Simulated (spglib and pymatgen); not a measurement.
TmCuSi in P-6m2

Space group P-6m2 (No. 187); a = b = 4.125 Å, c = 3.611 Å, α = β = 90.00°, γ = 120.00°

```
atom  site  symmetry       x       y       z
----  ----  --------  ------  ------  ------
Tm      1a      -6m2  0.0000  0.0000  0.0000
Si      1f      -6m2  0.6667  0.3333  0.5000
Cu      1d      -6m2  0.3333  0.6667  0.5000
```

Q: Decompose the zone-centre vibrations into irreducible representations and say which are IR or Raman active.

A: Point group -6m2, 3 atoms in the primitive cell, 9 modes. Γ = 3E' + 3A2''. Acoustic: E' + A2''. IR active: 2E' + 2A2''. Raman active: 2E'. Silent: none. (Labels as in phonopy's character tables, standard setting.)

Coordinates from mp-1216594 of the Materials Project (computed, not measured). Worked out with spglib and pymatgen to 0.01 Å.
